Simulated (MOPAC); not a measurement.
Input for MOPAC: PM6 on AlF, a point of a bond scan (R = 4.513 Å).

```
PM6 1SCF PRECISE CHARGE=0 THREADS=1
AlF

Al    -0.00000000 1    -0.00000000 1    -0.68383978 1
F      0.00000000 1     0.00000000 1     3.82950274 1
```

The log:

```
*******************************************************************************
 **                                                                           **
 **                              MOPAC v23.2.5                                **
 **                                                                           **
 *******************************************************************************
 ** MOPAC's Digital Object Identifier: https://doi.org/10.5281/zenodo.6511958 **
 **                                                                           **
 ** Please cite the open-source release paper for use of this MOPAC version:  **
 ** J. E. Moussa and J. J. P. Stewart (2026)                                  **
 ** MOPAC: An open-source semiempirical molecular orbital program             **
 ** J. Open Source Softw., 11(119), 8025, https://doi.org/10.21105/joss.08025 **
 *******************************************************************************

                              PM6 CALCULATION RESULTS

 *******************************************************************************
 *  PM6        - The PM6 Hamiltonian to be used
 *
 *
 *
 *                 CHARGE ON SYSTEM = 0
 *
 *
 *
 *  PRECISE    - TIGHTER CRITERIA TO BE USED
 *  1SCF       - DO 1 SCF AND THEN STOP
 *  THREADS=1  - MULTI-THREADING NOT USED
 *  T=         - A TIME OF 172800.0 SECONDS REQUESTED
 *  DUMP=N     - RESTART FILE WRITTEN EVERY 7200.0 SECONDS REQUESTED
 *******************************************************************************
PM6 1SCF PRECISE CHARGE=0 THREADS=1
 AlF

   ATOM   CHEMICAL          X               Y               Z
  NUMBER   SYMBOL      (ANGSTROMS)     (ANGSTROMS)     (ANGSTROMS)

     1      Al         -0.00000000  *  -0.00000000  *  -0.68383978  *
     2       F          0.00000000  *   0.00000000  *   3.82950274  *



          CARTESIAN COORDINATES

    NO.       ATOM           X           Y           Z

     1        Al         -0.0000     -0.0000     -0.6838
     2         F          0.0000      0.0000      3.8295

 General Reference for PM6:
 "Optimization of Parameters for Semiempirical Methods V: Modification of NDDO Approximations
 and Application to 70 Elements", J. J. P. Stewart, J. Mol. Mod., 13, 1173-1213 (2007)
 URL: https://link.springer.com/article/10.1007/s00894-007-0233-4

           Empirical Formula: Al F  =     2 atoms



      MOLECULAR POINT GROUP   :   C*v


      RHF CALCULATION, NO. OF DOUBLY OCCUPIED LEVELS = 5


 -------------------------------------------------------------------------------
 PM6 1SCF PRECISE CHARGE=0 THREADS=1
 AlF



     1SCF WAS SPECIFIED, SO BFGS WAS NOT USED
     SCF FIELD WAS ACHIEVED


                              PM6 CALCULATION
                                                       MOPAC v23.2.5 Linux




          FINAL HEAT OF FORMATION =         77.88289 KCAL/MOL =     325.86200 KJ/MOL


          COSMO AREA              =        106.83 SQUARE ANGSTROMS
          COSMO VOLUME            =         84.22 CUBIC ANGSTROMS

          IONIZATION POTENTIAL    =          6.535010 EV
          HOMO LUMO ENERGIES (EV) =         -6.535 -2.670
          NO. OF FILLED LEVELS    =          5
          MOLECULAR WEIGHT        =         45.9799         POINT GROUP:  C*v

          MOLECULAR DIMENSIONS (Angstroms)

            Atom       Atom       Distance
            F     2   Al     1     4.51334
            F     2   Al     1     0.00000
           Al     1    F     2     0.00000


          SCF CALCULATIONS        =          1





   ATOM   CHEMICAL          X               Y               Z
  NUMBER   SYMBOL      (ANGSTROMS)     (ANGSTROMS)     (ANGSTROMS)

     1      Al         -0.00000000  *  -0.00000000  *  -0.68383978  *
     2       F          0.00000000  *   0.00000000  *   3.82950274  *

                             CARTESIAN COORDINATES

   1   Al       -0.000000000    -0.000000000    -0.683839780
   2    F        0.000000000     0.000000000     3.829502740


           Empirical Formula: Al F  =     2 atoms



      MOLECULAR POINT GROUP   :   C*v


                  EIGENVALUES
 -27.66734 -14.91335  -6.55231  -6.53501  -6.53501  -2.67032  -2.67032  -2.54839
  85.46057  85.46057  85.60522  85.60522  85.65357


              NET ATOMIC CHARGES AND DIPOLE CONTRIBUTIONS

  ATOM NO.   TYPE          CHARGE      No. of ELECS.   s-Pop       p-Pop       d-Pop
    1         Al           0.999810        2.0002     1.99558     0.00460     0.00001
    2          F          -0.999810        7.9998     2.00000     5.99981
 DIPOLE           X         Y         Z       TOTAL
 POINT-CHG.     0.000     0.000   -21.674    21.674
 HYBRID        -0.000     0.000     0.433     0.433
 SUM           -0.000     0.000   -21.242    21.242


          ATOMIC ORBITAL ELECTRON POPULATIONS

     Atom    s        px        py        pz      x^2-y^2     xz        z^2       yz        xy
    1 Al   1.99558   0.00000   0.00000   0.00460   0.00000   0.00000   0.00001   0.00000   0.00000
    2  F   2.00000   2.00000   2.00000   1.99981

 **********************
 *                    *
 * JOB ENDED NORMALLY *
 *                    *
 **********************




 == MOPAC DONE ==
```

The run finished.

Cost: very roughly 0.010 core-seconds.
